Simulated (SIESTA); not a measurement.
**SIESTA run on TeH₆O₆ (P1, 13 atoms in the cell): self-consistent single point**

Method: GGA PBEsol, numerical atomic orbitals DZP, PseudoDojo PBEsol standard norm-conserving potentials (rewritten from UPF to PSML) in SIESTA.

Input as run:

```
# files in the folder: Te.psml H.psml O.psml (PseudoDojo PBEsol standard)
SystemName  Te(HO)6
SystemLabel te(ho)6

NumberOfAtoms                13
NumberOfSpecies              3
%block ChemicalSpeciesLabel
  1 52 Te
  2 1 H
  3 8 O
%endblock ChemicalSpeciesLabel
LatticeConstant              1.0 Ang
%block LatticeVectors
     5.567500000    0.000000000    0.000000000
    -2.547487000    4.967703000    0.000000000
    -2.701420000   -1.630583000    4.745424000
%endblock LatticeVectors
AtomicCoordinatesFormat      Ang
%block AtomicCoordinatesAndAtomicSpecies
     0.032756601    0.033446077    0.011208691  1
     2.352745074    0.598480399    3.692105962  2
     2.283063619    0.537240362    1.049331882  2
     1.774594867    2.837645683    2.721823353  2
    -2.013785155    2.690321287    0.974648399  2
    -1.889791500    2.634938830    3.872726290  2
    -1.065360900    0.994473235    2.004438625  2
    -2.566889893   -0.102620034    3.544637166  3
     1.319606296    0.825015735    1.216555878  3
    -3.760571389    2.537606495    3.656994570  3
    -2.593735623    3.465693333    1.221339266  3
    -0.954328659    2.516963453    3.560050303  3
     4.245746590    0.925907307    1.079218562  3
%endblock AtomicCoordinatesAndAtomicSpecies

XC.functional                GGA
XC.authors                   PBEsol
PAO.BasisSize                DZP
PAO.EnergyShift              0.01 Ry
MeshCutoff                   350 Ry
%block kgrid.MonkhorstPack
    7   0   0  0.0
    0   6   0  0.0
    0   0   6  0.0
%endblock kgrid.MonkhorstPack
OccupationFunction           FD
ElectronicTemperature        10 K

MaxSCFIterations             150
SCF.Mixer.Method             Pulay
SCF.Mixer.Weight             0.25
SCF.Mixer.History            8
SCF.DM.Tolerance             1.0E-04
Diag.ParallelOverK           true
WriteForces                  true
```

Output, abridged:

```
reinit: Reading from file input.fdf

reinit: System Name: Te(HO)6
reinit: System Label: te(ho)6

coor:   Atomic-coordinates input format  =     Cartesian coordinates
coor:                                          (in Angstroms)

siesta: Atomic coordinates (Bohr) and species
siesta:      0.06190   0.06320   0.02118  1        1
siesta:      4.44604   1.13096   6.97707  2        2
siesta:      4.31436   1.01524   1.98295  2        3
siesta:      3.35350   5.36237   5.14350  2        4
siesta:     -3.80550   5.08397   1.84182  2        5
siesta:     -3.57119   4.97931   7.31839  2        6
siesta:     -2.01324   1.87928   3.78784  2        7
siesta:     -4.85072  -0.19392   6.69839  3        8
siesta:      2.49369   1.55905   2.29896  3        9
siesta:     -7.10645   4.79538   6.91072  3       10
siesta:     -4.90145   6.54921   2.30800  3       11
siesta:     -1.80342   4.75637   6.72752  3       12
siesta:      8.02330   1.74971   2.03943  3       13

siesta: System type = bulk

initatomlists: Number of atoms, orbitals, and projectors:     13   126   141

siesta: ******************** Simulation parameters ****************************
redata: Spin configuration                          = none
redata: Time-Reversal Symmetry                      = T
redata: Number of Atomic Species                    =        3
redata: Mesh Cutoff                                 =   350.0000 Ry
redata: Net charge of the system                    =     0.0000 |e|
redata: Min. number of SCF Iter                     =        0
redata: Max. number of SCF Iter                     =      150
redata: SCF convergence failure will abort job
redata: SCF mix quantity                            = Hamiltonian
redata: Mix DM or H after convergence               =   F
redata: Recompute H after scf cycle                 =   F
redata: Mix DM in first SCF step                    =   T
redata: No kicks to SCF
   [... lines left out ...]
diag: Parallel distribution                         =     1 x     1
diag: Used triangular part                          = Lower
diag: Absolute tolerance                            =  0.100E-15
diag: Orthogonalization factor                      =  0.100E-05
diag: Memory factor                                 =  1.0000

superc: Internal auxiliary supercell:     5 x     5 x     5  =     125
superc: Number of atoms, orbitals, and projectors:   1625  15750  17625

                        Single-point calculation

superc: Internal auxiliary supercell:     5 x     5 x     5  =     125
superc: Number of atoms, orbitals, and projectors:   1625  15750  17625

outcell: Unit cell vectors (Ang):
        5.567500    0.000000    0.000000
       -2.547487    4.967703    0.000000
       -2.701420   -1.630583    4.745424

outcell: Cell vector modules (Ang)   :    5.567500    5.582810    5.698730
outcell: Cell angles (23,13,12) (deg):     92.1948    118.2968    117.1492
outcell: Cell volume (Ang**3)        :    131.2474
new_DM -- step:     1
Initializing Density Matrix...

Attempting to read DM from file... Failed...
DM filled with atomic data:

InitMesh: MESH = 50 x 60 x 60 = 180000
InitMesh: Mesh cutoff (required, used) =   350.000   379.332 Ry

stepf: Fermi-Dirac step function
        iscf     Eharris(eV)        E_KS(eV)     FreeEng(eV)     dDmax    Ef(eV) dHmax(eV)
   scf:    1    -5596.563433    -5616.448598    -5616.448598  1.437523 -5.448994 14.340812
   scf:    2    -5629.051565    -5623.838276    -5623.838276  0.329289 -6.015873  6.425808
   scf:    3    -5625.421247    -5624.991980    -5624.991980  0.249062 -5.616102  1.094305
   scf:    4    -5625.050378    -5625.025452    -5625.025452  0.027177 -6.034470  0.518946
   scf:    5    -5625.034035    -5625.031515    -5625.031515  0.034767 -5.081616  0.143092
   scf:    6    -5625.033194    -5625.032515    -5625.032515  0.005226 -5.037789  0.032633
   scf:    7    -5625.032911    -5625.032756    -5625.032756  0.001643 -5.030999  0.006666
   scf:    8    -5625.032785    -5625.032772    -5625.032772  0.000550 -5.028614  0.006179
   scf:    9    -5625.032775    -5625.032774    -5625.032774  0.000358 -5.030725  0.001222
   scf:   10    -5625.032775    -5625.032775    -5625.032775  0.000048 -5.030069  0.000269
SCF Convergence by DM+H criterion
max |DM_out - DM_in|         :     0.0000480346
max |H_out - H_in|      (eV) :     0.0002689944
SCF cycle converged after 10 iterations

Using DM_out to compute the final energy and forces

siesta: E_KS(eV) =            -5625.0328

siesta: E_KS - E_eggbox =     -5625.0328

siesta: Atomic forces (eV/Ang):
     1    0.786986   -1.093428   -0.775514
     2   -1.158519    1.073978    0.335570
     3   -0.745429    0.150500    0.035194
     4   -0.044393    0.405998   -0.931386
     5    0.082125    0.004011   -0.224085
     6   -0.456648    0.112524    0.139361
     7    0.615533    0.091138    1.847966
     8    1.266413   -0.095665   -1.199476
     9    1.447677    0.436938    0.617374
    10    0.473962   -0.731016    0.914449
    11   -0.368273   -0.618926    0.689017
    12    0.060788   -0.325561   -0.418468
    13   -1.968818    0.593552   -1.032789
   Tot   -0.008596    0.004042   -0.002787
   Max    1.968818
   Res    0.794635    sqrt( Sum f_i^2 / 3N )
   Max    1.968818    constrained

Stress tensor Voigt[x,y,z,yz,xz,xy] (kbar):      -19.34      -25.43      -49.76        2.82        3.86        7.35
(Free)E + p*V (eV/cell)    -5622.4514
Target enthalpy (eV/cell)    -5625.0328

siesta: Program's energy decomposition (eV):
siesta: Ebs     =     -1128.612513
siesta: Eions   =      7212.877808
siesta: Ena     =       767.356188
siesta: Ekin    =      3465.317393
siesta: Enl     =     -1262.156049
siesta: Eso     =         0.000000
siesta: Edftu   =         0.000000
siesta: DEna    =         4.312329
siesta: DUscf   =         4.722262
siesta: DUext   =         0.000000
siesta: Ex      =     -1297.433187
siesta: Ec      =       -94.273902
siesta: Exc     =     -1391.707089
siesta: Eharris =     -5625.032775
siesta: Etot    =     -5625.032775
siesta: FreeEng =     -5625.032775

siesta: Atomic forces (eV/Ang):
siesta:      1    0.786986   -1.093428   -0.775514
siesta:      2   -1.158519    1.073978    0.335570
siesta:      3   -0.745429    0.150500    0.035194
siesta:      4   -0.044393    0.405998   -0.931386
siesta:      5    0.082125    0.004011   -0.224085
siesta:      6   -0.456648    0.112524    0.139361
siesta:      7    0.615533    0.091138    1.847966
siesta:      8    1.266413   -0.095665   -1.199476
siesta:      9    1.447677    0.436938    0.617374
siesta:     10    0.473962   -0.731016    0.914449
siesta:     11   -0.368273   -0.618926    0.689017
siesta:     12    0.060788   -0.325561   -0.418468
siesta:     13   -1.968818    0.593552   -1.032789
siesta: ----------------------------------------
siesta:    Tot   -0.008596    0.004042   -0.002787

siesta: Stress tensor (static) (eV/Ang**3):
siesta:    -0.012070    0.004587    0.002412
siesta:     0.004587   -0.015875    0.001759
siesta:     0.002412    0.001759   -0.031059

siesta: Cell volume =        131.247449 Ang**3

siesta: Pressure (static):
siesta:                Solid            Molecule  Units
siesta:           0.00021421          0.00065264  Ry/Bohr**3
siesta:           0.01966817          0.05992257  eV/Ang**3
siesta:          31.51188895         96.00654162  kBar
```

The run converged in 10 iterations.

The starting cell comes from a database of computed structures (which also holds hypothetical and non-ambient phases and stackings), without a prior relaxation at this level. Its atoms were displaced at random from the sites of space group no. 1. Values carry the incompleteness of an atom-centred basis. With a pressure of about 3 GPa the cell is away from its equilibrium volume at this level. Forces in this geometry exceed 1 eV/Å.
